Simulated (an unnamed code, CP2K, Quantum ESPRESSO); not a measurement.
**One structure in several programs: YCoC2 (P1, 4 atoms in the cell)**

Self-consistent single point.

```yaml
crystal:
  lattice:
    - [3.57476, 0.00000, 0.00000]
    - [0.00000, 2.23885, 2.98196]
    - [0.00000, -2.23885, 2.98196]
  atoms:
    - { symbol: Y, position: [0.00729, 0.99534, 0.99574] }
    - { symbol: Co, position: [0.49476, 0.61852, 0.60551] }
    - { symbol: C, position: [0.49864, 0.44946, 0.15570] }
    - { symbol: C, position: [0.49931, 0.15667, 0.46304] }
```

Shared settings, as the unnamed code writes them: kpoints.mp_grid.grid = 6 6 6; scf.occupations.method = fermi_dirac; scf.occupations.width = 0.136 eV. Potentials and cutoffs stand in the table.

```
code                                                                                   model  pressure (GPa)  largest force (eV/Å)       cutoff
----------------  --------------------------------------------------------------------------  --------------  --------------------  -----------
unnamed                                                      PBEsol, PAW files made with PBE           -1.76                 2.021       420 eV
CP2K              PBEsol, GPW, DZVP-MOLOPT-SR-GTH basis, GTH-PBE potentials (GTH_POTENTIALS)           -1.10                 2.371  grid 600 Ry
Quantum ESPRESSO                        PBEsol, SSSP 1.1.2 efficiency (PBE) pseudopotentials           -1.82                 2.126        50 Ry
```

Size of the force on each atom (eV/Å): Sizes of forces hide their directions.

| code | Y1 | Co2 | C3 | C4 |
|---|---|---|---|---|
| unnamed code | 0.234 | 0.944 | 2.021 | 1.467 |
| CP2K | 0.234 | 1.054 | 2.371 | 1.799 |
| Quantum ESPRESSO | 0.232 | 0.946 | 2.126 | 1.560 |

On the unnamed code's run: spin polarisation is off.

The spread over the programs that give each value: pressure within 0.72 GPa; largest force within 0.350 eV/Å.

CP2K uses small atom-centred bases, whose incompleteness enters pressures, forces and empty levels differently from a plane-wave cutoff. The unnamed code's pressure is given at a fixed set of plane waves, as the other plane-wave codes print theirs; with its correction for the finite basis it is -1.58 GPa. In the force vectors, CP2K (by 0.301) lies more than 0.08 eV/Å from the median of the plane-wave programs.

The starting cell comes from a database of computed structures (which also holds hypothetical and non-ambient phases and stackings), without a prior relaxation at this level. Its atoms were displaced at random from the sites of space group no. 38.

Keys are those of the unnamed code.
